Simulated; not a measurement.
By hand: formation energy of BeSe (wurtzite, P6₃mc) from the elements

Subject: the formation energy of BeSe (wurtzite, P6₃mc) from the elements. Reaction: Se (P3₁21) + Be (hcp) → BeSe (wurtzite). Negative: the products are lower in energy. The value is per atom of the solid.

BeSe (wurtzite, P6₃mc), 4 atoms in the cell; this is a structure built by hand that this text hasn't matched to a measured one. Conventional cell: a = b = 3.6005 Å, c = 5.9440 Å, α = β = 90.00°, γ = 120.00°.

The program with PAW potentials; structures come from PBE+D3(BJ) relaxations, nuclei static, no net charge. The program runs with its default PAW set. Other levels take these structures. The lattices are those relaxed with PBE+D3(BJ), so at other levels the solids can be strained, which adds to the spread. A dispersion term (D3(BJ), or D4 for r2SCAN) was computed beside these levels and is taken off wherever the name lacks it.

Total energies of the cells in eV, at zero smearing width. They compare only within one column; the weights balance every element.

```csv
cell,atoms,weight,PBE,LDA
BeSe (wurtzite),4,+3/2,-11126.82410,-10946.24604
Se (P3₁21),3,−1,-16407.14960,-16149.75143
Be (hcp),2,−3/2,-185.50520,-176.46906
```

PBE: 3/2 × (-11126.82410) − (-16407.14960) − 3/2 × (-185.50520) = -4.829 eV; dividing by 6 atoms gives -0.80 eV/atom.

LDA: 3/2 × (-10946.24604) − (-16149.75143) − 3/2 × (-176.46906) = -4.914 eV; dividing by 6 atoms gives -0.82 eV/atom.

What follows from the PBE value: A formula unit of BeSe has 2 atoms, so it forms with -0.8048 × 2 = -1.610 eV, or -155.3 kJ/mol at 96.485 kJ/mol per eV.
